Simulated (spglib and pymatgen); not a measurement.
## ErAl₂Ni in Cmcm

Space group Cmcm (No. 63); a = 4.013 Å, b = 10.039 Å, c = 6.830 Å, α = β = γ = 90.00°

| atom | site | symmetry | x | y | z |
|---|---|---|---|---|---|
| Er | 4c | m2m | 0.0000 | 0.0606 | 0.7500 |
| Al | 8f | m.. | 0.0000 | 0.6578 | 0.0546 |
| Ni | 4c | m2m | 0.0000 | 0.2156 | 0.2500 |

Task: Decompose the zone-centre vibrations into irreducible representations and say which are IR or Raman active.

Result: Point group mmm, 8 atoms in the primitive cell, 24 modes. Γ = 4Ag + 3B1g + B2g + 4B3g + Au + 4B1u + 4B2u + 3B3u. Acoustic: B1u + B2u + B3u. IR active: 3B1u + 3B2u + 2B3u. Raman active: 4Ag + 3B1g + B2g + 4B3g. Silent: Au. (Labels as in phonopy's character tables, standard setting.)

The structure is the DFT-relaxed one (GGA, GGA+U or r2SCAN) of Materials Project entry mp-31182. (spglib and pymatgen; tolerance 0.01 Å.)
